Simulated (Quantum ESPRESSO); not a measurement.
## Collinear magnetic orders of VFe3 with Quantum ESPRESSO

A self-consistent run ends on one state, which hangs on the start. Several orders of VFe3 are started in Quantum ESPRESSO and their energies compared.

Main program and level: Quantum ESPRESSO 7.5; PBE; plane waves with GBRV 1.5 PBE potentials, no spin-orbit coupling.

### 1. Starting point

It takes space group P4/mmm (No. 123, tetragonal). Conventional cell: a = 4.111 Å, b = 4.111 Å, c = 2.907 Å, α = 90.00°, β = 90.00°, γ = 90.00°. Nearest to V lie 8 Fe at 2.52 Å. Fe has 4 V at 2.52 Å and 4 Fe at 2.52 Å nearest. Fe has 8 Fe at 2.52 Å nearest. Farther neighbours are not listed.

The cell was typed by rule, not taken from a database of measured structures.

### 2. Start 1: ferro ++++++++

The signs are those of the starting moments on the seeded atoms, the atoms that are given a moment.

File pw.in:

```
&CONTROL
  calculation = 'scf'
  prefix = 'pwscf'
  outdir = './tmp'
  pseudo_dir = './pseudo'
  disk_io = 'nowf'
/
&SYSTEM
  ibrav = 0
  celldm(1) = 8
  nat = 8
  ntyp = 2
  ecutwfc = 40
  ecutrho = 280
  nbnd = 84
  occupations = 'smearing'
  smearing = 'fd'
  degauss = 0.00367493
  nspin = 2
  starting_magnetization(1) = 0.0769
  starting_magnetization(2) = 0.1562
/
&ELECTRONS
  conv_thr = 1.6d-08
  electron_maxstep = 150
  mixing_beta = 0.3
/
ATOMIC_SPECIES
V      50.9415 v_pbe_v1.4.uspp.F.UPF
Fe     55.8450 fe_pbe_v1.5.uspp.F.UPF
CELL_PARAMETERS alat
   1.3733584610718    0.0000000000000    0.0000000000000
   0.0000000000000    1.3733584610718    0.0000000000000
   0.0000000000000    0.0000000000000    0.6866792305359
ATOMIC_POSITIONS crystal
V       0.0000000000    0.0000000000    0.0000000000
Fe      0.2500000000    0.2500000000    0.5000000000
Fe      0.0000000000    0.5000000000    0.0000000000
Fe      0.2500000000    0.7500000000    0.5000000000
Fe      0.5000000000    0.0000000000    0.0000000000
Fe      0.7500000000    0.2500000000    0.5000000000
V       0.5000000000    0.5000000000    0.0000000000
Fe      0.7500000000    0.7500000000    0.5000000000
K_POINTS automatic
6 6 11 0 0 0
```

Run with:

```bash
$ OMP_NUM_THREADS=1 mpirun -n 4 pw.x -nk 4 -in pw.in > pw.out
```

The program printed:

```text
Program PWSCF v.7.5 starts

     Found identity + ( -0.5000 -0.5000  0.0000) symmetry
     This is a supercell, fractional translations are disabled
     Message from routine setup:
     using ibrav=0 with symmetry is DISCOURAGED, use correct ibrav instead

     K-points division:     npool     =       4
     Subspace diagonalization in iterative solution of the eigenvalue problem:

     G-vector sticks info
     --------------------
     sticks:   dense  smooth     PW     G-vecs:    dense   smooth      PW
     Sum        2701    1541    481                52505    22755    3845

     Using Slab Decomposition

     bravais-lattice index     =            0
     lattice parameter (alat)  =       8.0000  a.u.
     unit-cell volume          =     663.1193 (a.u.)^3
     number of atoms/cell      =            8
     number of atomic types    =            2
     number of electrons       =       122.00
     number of Kohn-Sham states=           84
     kinetic-energy cutoff     =      40.0000  Ry
     charge density cutoff     =     280.0000  Ry
     scf convergence threshold =      1.6E-08
     mixing beta               =       0.3000
     number of iterations used =            8  plain     mixing
     Exchange-correlation=  SLA  PW   PBX  PBC
                           (   1   4   3   4   0   0   0)

     celldm(1)=   8.000000  celldm(2)=   0.000000  celldm(3)=   0.000000
     celldm(4)=   0.000000  celldm(5)=   0.000000  celldm(6)=   0.000000

     crystal axes: (cart. coord. in units of alat)
               a(1) = (   1.373358   0.000000   0.000000 )
               a(2) = (   0.000000   1.373358   0.000000 )
               a(3) = (   0.000000   0.000000   0.686679 )

     reciprocal axes: (cart. coord. in units 2 pi/alat)
               b(1) = (  0.728142  0.000000  0.000000 )
               b(2) = (  0.000000  0.728142  0.000000 )
               b(3) = (  0.000000  0.000000  1.456284 )

     PseudoPot. # 1 for V  read from file:
     v_pbe_v1.4.uspp.F.UPF
     Pseudo is Ultrasoft + core correction, Zval = 13.0
     Generated by new atomic code, or converted to UPF format
     Using radial grid of  853 points,  6 beta functions with:
                l(1) =   0
                l(2) =   0
                l(3) =   1
                l(4) =   1
                l(5) =   2
                l(6) =   2
     Q(r) pseudized with  8 coefficients,  rinner =    1.100   1.100   1.100
                                                       1.100   1.100

     PseudoPot. # 2 for Fe read from file:
     fe_pbe_v1.5.uspp.F.UPF
     Pseudo is Ultrasoft + core correction, Zval = 16.0
     Generated by new atomic code, or converted to UPF format
     Using radial grid of  861 points,  6 beta functions with:
                l(1) =   0
                l(2) =   0
                l(3) =   1
                l(4) =   1
                l(5) =   2
                l(6) =   2
     Q(r) pseudized with  8 coefficients,  rinner =    1.000   1.000   1.000
                                                       1.000   1.000

     atomic species   valence    mass     pseudopotential
     V                13.00    50.94150     V ( 1.00)
     Fe               16.00    55.84500     Fe( 1.00)

     Starting magnetic structure
     atomic species   magnetization
     V               0.077
     Fe              0.156

     16 Sym. Ops., with inversion, found

   Cartesian axes

     site n.     atom                  positions (alat units)
         1        V      tau(   1) = (   0.0000000   0.0000000   0.0000000  )
         2        Fe     tau(   2) = (   0.3433396   0.3433396   0.3433396  )
         3        Fe     tau(   3) = (   0.0000000   0.6866792   0.0000000  )
         4        Fe     tau(   4) = (   0.3433396   1.0300188   0.3433396  )
         5        Fe     tau(   5) = (   0.6866792   0.0000000   0.0000000  )
         6        Fe     tau(   6) = (   1.0300188   0.3433396   0.3433396  )
         7        V      tau(   7) = (   0.6866792   0.6866792   0.0000000  )
         8        Fe     tau(   8) = (   1.0300188   1.0300188   0.3433396  )

     number of k points=    60  Fermi-Dirac smearing, width (Ry)=  0.0037
                       cart. coord. in units 2pi/alat
        k(    1) = (   0.0000000   0.0000000   0.0000000), wk =   0.0025253
        k(    2) = (   0.0000000   0.0000000   0.1323895), wk =   0.0050505
        k(    3) = (   0.0000000   0.0000000   0.2647789), wk =   0.0050505
        k(    4) = (   0.0000000   0.0000000   0.3971684), wk =   0.0050505
        k(    5) = (   0.0000000   0.0000000   0.5295578), wk =   0.0050505
        [... 55 further k-points ...]

     Dense  grid:    52505 G-vectors     FFT dimensions: (  60,  60,  30)

     Smooth grid:    22755 G-vectors     FFT dimensions: (  45,  45,  24)

     Check: negative core charge=   -0.000053
     Generating pointlists ...
     new r_m :   0.2453 (alat units)  1.9624 (a.u.) for type    1
     new r_m :   0.2453 (alat units)  1.9624 (a.u.) for type    2

     Initial potential from superposition of free atoms

     starting charge     115.9975, renormalised to     122.0000

     negative rho (up, down):  1.533E-03 1.317E-03
     Starting wfcs are   98 randomized atomic wfcs

     Self-consistent Calculation

     iteration #  1     ecut=    40.00 Ry     beta= 0.30
     Davidson diagonalization with overlap
     ethr =  1.00E-02,  avg # of iterations =  2.2

     negative rho (up, down):  1.928E-03 1.752E-03

     total energy              =   -1790.71627276 Ry
     estimated scf accuracy    <       9.56881307 Ry

     total magnetization       =    10.51 Bohr mag/cell
     absolute magnetization    =    11.26 Bohr mag/cell

     iteration #  2     ecut=    40.00 Ry     beta= 0.30
     Davidson diagonalization with overlap
     ethr =  7.84E-03,  avg # of iterations =  2.0

     negative rho (up, down):  1.680E-03 1.664E-03

     total energy              =   -1788.95948163 Ry
     estimated scf accuracy    <      20.30537503 Ry

     total magnetization       =    11.13 Bohr mag/cell
     absolute magnetization    =    11.27 Bohr mag/cell

     iteration #  3     ecut=    40.00 Ry     beta= 0.30
     Davidson diagonalization with overlap
     ethr =  7.84E-03,  avg # of iterations =  2.0

     negative rho (up, down):  1.622E-03 1.726E-03

     total energy              =   -1791.81625665 Ry
     estimated scf accuracy    <      20.39512646 Ry

     total magnetization       =     9.27 Bohr mag/cell
     absolute magnetization    =    10.34 Bohr mag/cell

     [... further iterations left out ...]

     iteration # 19     ecut=    40.00 Ry     beta= 0.30
     Davidson diagonalization with overlap
     ethr =  8.65E-10,  avg # of iterations =  1.9

     negative rho (up, down):  2.370E-03 9.342E-04

     total energy              =   -1792.29056862 Ry
     estimated scf accuracy    <       0.00000035 Ry

     total magnetization       =    10.20 Bohr mag/cell
     absolute magnetization    =    16.38 Bohr mag/cell

     iteration # 20     ecut=    40.00 Ry     beta= 0.30
     Davidson diagonalization with overlap
     ethr =  2.90E-10,  avg # of iterations =  1.2

     negative rho (up, down):  2.370E-03 9.347E-04

     total energy              =   -1792.29056861 Ry
     estimated scf accuracy    <       0.00000034 Ry

     total magnetization       =    10.20 Bohr mag/cell
     absolute magnetization    =    16.38 Bohr mag/cell

     iteration # 21     ecut=    40.00 Ry     beta= 0.30
     Davidson diagonalization with overlap
     ethr =  2.78E-10,  avg # of iterations =  1.2

     negative rho (up, down):  2.370E-03 9.342E-04

     total energy              =   -1792.29056866 Ry
     estimated scf accuracy    <       0.00000003 Ry

     total magnetization       =    10.20 Bohr mag/cell
     absolute magnetization    =    16.37 Bohr mag/cell

     iteration # 22     ecut=    40.00 Ry     beta= 0.30
     Davidson diagonalization with overlap
     ethr =  2.49E-11,  avg # of iterations =  2.0

     negative rho (up, down):  2.370E-03 9.343E-04

     Magnetic moment per site  (integrated on atomic sphere of radius R)
     atom   1 (R=0.245)  charge= 11.0499  magn= -1.1152
     atom   2 (R=0.245)  charge= 14.5242  magn=  2.0372
     atom   3 (R=0.245)  charge= 14.4581  magn=  2.5323
     atom   4 (R=0.245)  charge= 14.5242  magn=  2.0372
     atom   5 (R=0.245)  charge= 14.4581  magn=  2.5323
     atom   6 (R=0.245)  charge= 14.5242  magn=  2.0372
     atom   7 (R=0.245)  charge= 11.0499  magn= -1.1152
     atom   8 (R=0.245)  charge= 14.5242  magn=  2.0372

     End of self-consistent calculation

     Number of k-points >= 100: set verbosity='high' to print the bands.

     the Fermi energy is    17.4526 ev

!    total energy              =   -1792.29056868 Ry
     estimated scf accuracy    <          4.2E-09 Ry
     smearing contrib. (-TS)   =      -0.00300146 Ry
     internal energy E=F+TS    =   -1792.28756723 Ry

     The total energy is F=E-TS. E is the sum of the following terms:
     one-electron contribution =    -815.16073612 Ry
     hartree contribution      =     473.86159956 Ry
     xc contribution           =    -214.37092320 Ry
     ewald contribution        =   -1236.61750745 Ry

     total magnetization       =    10.20 Bohr mag/cell
     absolute magnetization    =    16.37 Bohr mag/cell

     convergence has been achieved in  22 iterations

=------------------------------------------------------------------------------=
   JOB DONE.
=------------------------------------------------------------------------------=
```

Wall time 3.8 min (4 MPI ranks of Intel Xeon Platinum 8488C (Sapphire Rapids), shared host); peak memory 0.96 GiB.

Spin moment in the atom's sphere by atom:

```
atom  spin moment in the atom's sphere (μB)
  V1                                  -1.12
 Fe2                                   2.04
 Fe3                                   2.53
 Fe4                                   2.04
 Fe5                                   2.53
 Fe6                                   2.04
  V7                                  -1.12
 Fe8                                   2.04
```

Read from the output:

```yaml
smearing_term_ts: 0.04084 eV
magnetization: 10.20 μB
absolute_magnetization: 16.38 μB
final_state: ferrimagnetic
```

The typed signs were not kept.

Spin density in the ab plane at fractional z = 0.000, with atoms of V and Fe within 0.2 Å of it.

Values in e/Å³, 16 rows by 16 columns, each cell a mean:
```
-0.9 -0.5 -0.1 -0.1  0.0  0.1  0.5  2.3  3.6  1.2  0.2  0.0  0.0 -0.1 -0.2 -0.8
-0.2 -0.2 -0.1  0.0  0.0  0.0  0.1  0.5  0.7  0.3  0.1  0.0  0.0 -0.1 -0.1 -0.2
-0.1 -0.1  0.0  0.0  0.0  0.0  0.0  0.1  0.1  0.0  0.0  0.0  0.0  0.0 -0.1 -0.1
 0.0  0.0  0.0  0.0  0.0  0.0  0.0  0.0  0.0  0.0  0.0  0.0  0.0  0.0  0.0  0.0
 0.0  0.0  0.0  0.0  0.0  0.0  0.0 -0.1 -0.1  0.0  0.0  0.0  0.0  0.0  0.0  0.0
 0.3  0.1  0.0  0.0  0.0  0.0 -0.1 -0.1 -0.1 -0.1 -0.1  0.0  0.0  0.0  0.1  0.2
 2.0  0.6  0.1  0.0  0.0 -0.1 -0.2 -0.5 -0.5 -0.3 -0.1  0.0  0.0  0.0  0.3  1.2
 5.1  2.0  0.3  0.0  0.0 -0.1 -0.2 -0.9 -1.0 -0.5 -0.1 -0.1  0.0  0.1  0.7  3.6
 3.6  1.2  0.2  0.0  0.0 -0.1 -0.2 -0.8 -0.9 -0.5 -0.1 -0.1  0.0  0.1  0.5  2.3
 0.7  0.3  0.1  0.0  0.0 -0.1 -0.1 -0.2 -0.2 -0.2 -0.1  0.0  0.0  0.0  0.1  0.5
 0.1  0.0  0.0  0.0  0.0  0.0 -0.1 -0.1 -0.1 -0.1  0.0  0.0  0.0  0.0  0.0  0.1
 0.0  0.0  0.0  0.0  0.0  0.0  0.0  0.0  0.0  0.0  0.0  0.0  0.0  0.0  0.0  0.0
-0.1  0.0  0.0  0.0  0.0  0.0  0.0  0.0  0.0  0.0  0.0  0.0  0.0  0.0  0.0 -0.1
-0.1 -0.1 -0.1  0.0  0.0  0.0  0.1  0.2  0.3  0.1  0.0  0.0  0.0  0.0 -0.1 -0.1
-0.5 -0.3 -0.1  0.0  0.0  0.0  0.3  1.2  2.0  0.6  0.1  0.0  0.0 -0.1 -0.2 -0.5
-1.0 -0.5 -0.1 -0.1  0.0  0.1  0.7  3.6  5.1  2.0  0.3  0.0  0.0 -0.1 -0.2 -0.9
```
Columns run along a (5.8 Å), rows up along b (5.8 Å). Atoms in or near the plane, at fractional coordinates: V at (0.00, 0.00), Fe at (0.00, 0.50), Fe at (0.50, 0.00), V at (0.50, 0.50).

Valence density in the ab plane at fractional z = 0.000, with atoms of V and Fe within 0.2 Å of it. It is the smooth field of the valence electrons, not physical close to the nuclei.

Ten steps, logarithmic in the rise over the least value, from '0' (0 e/Å³) to '9' (22 e/Å³), each cell a mean:
```
8730015997300148
5310002553100024
1000000110000001
0000000000000000
0000000000000000
3200001332000013
8620003775200037
9830015877300159
9730014887300159
5310002453100025
1000000110000001
0000000000000000
0000000000000000
3200001332000013
7520003786200037
7730015998300158
```
Columns run along a (5.8 Å), rows up along b (5.8 Å). Atoms in or near the plane, at fractional coordinates: V at (0.00, 0.00), Fe at (0.00, 0.50), Fe at (0.50, 0.00), V at (0.50, 0.50).

(Continued in part 2 of 2.)

[Logs and program files are shortened in this print: banners, set-up blocks, solver, clock and traceback lines can be left out without a mark of their own.]

[Logs are printed without paths, hosts, clocks, repeated set-up lines and the standing remarks that a program may print on its own settings, such as how far it seeks lower states.]

[Hosts, paths, dates, database ids (printed as entryN), source tags and the programs' standing remarks are cut or masked in the printed files.]

[Where a cell is said to come from a database of computed structures, the database is the Materials Project.]
